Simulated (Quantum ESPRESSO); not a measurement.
```yaml
crystal:
  lattice:
    - [5.42430, 0.00000, 0.00000]
    - [-2.71215, 4.69758, 0.00000]
    - [0.00000, 0.00000, 10.62600]
  atoms:
    - { symbol: Li, position: [0.39492, 0.00000, 0.62906] }
    - { symbol: Li, position: [0.39492, 0.39492, 0.12906] }
    - { symbol: Li, position: [0.00000, 0.39492, 0.62906] }
    - { symbol: Li, position: [0.60508, 0.00000, 0.12906] }
    - { symbol: Li, position: [0.60508, 0.60508, 0.62906] }
    - { symbol: Li, position: [0.00000, 0.60508, 0.12906] }
    - { symbol: O, position: [0.00000, 0.00000, 0.15750] }
    - { symbol: O, position: [0.00000, 0.00000, 0.65750] }
    - { symbol: O, position: [0.28835, 0.00000, 0.45320] }
    - { symbol: O, position: [0.28835, 0.28835, 0.95320] }
    - { symbol: O, position: [0.00000, 0.28835, 0.45320] }
    - { symbol: O, position: [0.71165, 0.00000, 0.95320] }
    - { symbol: O, position: [0.71165, 0.71165, 0.45320] }
    - { symbol: O, position: [0.00000, 0.71165, 0.95320] }
    - { symbol: O, position: [0.33333, 0.66667, 0.21978] }
    - { symbol: O, position: [0.66667, 0.33333, 0.71978] }
    - { symbol: O, position: [0.66667, 0.33333, 0.21978] }
    - { symbol: O, position: [0.33333, 0.66667, 0.71978] }
    - { symbol: Li, position: [0.30710, 0.00000, 0.26985] }
    - { symbol: Li, position: [0.30710, 0.30710, 0.76985] }
    - { symbol: Li, position: [0.00000, 0.30710, 0.26985] }
    - { symbol: Li, position: [0.69290, 0.00000, 0.76985] }
    - { symbol: Li, position: [0.69290, 0.69290, 0.26985] }
    - { symbol: Li, position: [0.00000, 0.69290, 0.76985] }
    - { symbol: Si, position: [0.00000, 0.00000, 0.99982] }
    - { symbol: Si, position: [0.00000, 0.00000, 0.49982] }
    - { symbol: Li, position: [0.33333, 0.66667, 0.41155] }
    - { symbol: Li, position: [0.66667, 0.33333, 0.91155] }
    - { symbol: Li, position: [0.66667, 0.33333, 0.41155] }
    - { symbol: Li, position: [0.33333, 0.66667, 0.91155] }
```
The cell was made here from an entry of the Crystallography Open Database (unchecked): atoms relaxed with PBE in the measured cell (PBE without dispersion, pw.x of a modified build of Quantum ESPRESSO, symmetry kept).  Stability against distortions was not tested.

A lattice sum over point charges, one formal value an element (Li +1, Si +4, O -2), with no Sternheimer factor, costs far less than a self-consistent run. Taken along the main axis of each site's self-consistent tensor, it gives:

```
site                              V along that axis, point charges (a.u.)
--------------------------------  ---------------------------------------
Li1 (atoms 1, 2, 3, 4, 5, 6)                                        0.063
O1 (atoms 7, 8)                                                     0.195
O2 (atoms 9, 10, 11, 12, 13, 14)                                    0.209
O3 (atoms 15, 16, 17, 18)                                          -0.018
Si (atoms 25, 26)                                                   0.023
```

How do the values of PBE PAW (JTH datasets; density from pw.x of Quantum ESPRESSO, gradients reconstructed from it by a script) compare?


| site | Vzz, PAW (a.u.) | PAW over point charges |
|---|---|---|
| Li1 | 0.037 | 0.6 |
| O1 | 0.483 | 2.5 |
| O2 | 0.459 | 2.2 |
| O3 | 0.083 | -4.6 |
| Si | 0.141 | 6.2 |
Along that axis the sign differs on O3.  Cores are frozen. Against all-electron runs on small test molecules, this scheme's |Vzz| missed by +6 % on Li, −2 to +6 % on O, −6 % on Si.
